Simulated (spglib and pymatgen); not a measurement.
Space group Pnma (No. 62); a = 7.3065 Å, b = 4.4540 Å, c = 8.6792 Å, α = β = γ = 90.00°

```
atom  site  symmetry       x       y       z
----  ----  --------  ------  ------  ------
La      4c       .m.  0.0120  0.7500  0.3112
Ni      4c       .m.  0.2184  0.2500  0.0963
Sn      4c       .m.  0.3446  0.2500  0.4339
H       4c       .m.  0.4371  0.2500  0.0809
```

The cell is strained by -2 % along [001]; perpendicular directions and fractional coordinates are kept.

Task: What space group results, and how do the sites split?

Result: Orthorhombic, point group mmm (order 8, from 8), Pearson symbol oP16. (No energy is implied.) Sites in one of the equivalent settings:

Space group Pnma (No. 62); a = 7.307 Å, b = 4.454 Å, c = 8.506 Å, α = 90.00°, β = 90.00°, γ = 90.00°

```json
[
 {"atom": "La", "site": "4c", "symmetry": ".m.", "x": "0.0120", "y": "0.7500", "z": "0.3112"},
 {"atom": "Ni", "site": "4c", "symmetry": ".m.", "x": "0.2184", "y": "0.2500", "z": "0.0963"},
 {"atom": "Sn", "site": "4c", "symmetry": ".m.", "x": "0.3446", "y": "0.2500", "z": "0.4339"},
 {"atom": "H", "site": "4c", "symmetry": ".m.", "x": "0.4371", "y": "0.2500", "z": "0.0809"}
]
```

Structure: Materials Project mp-510577, relaxed with DFT. (spglib and pymatgen; tolerance 0.01 Å.)
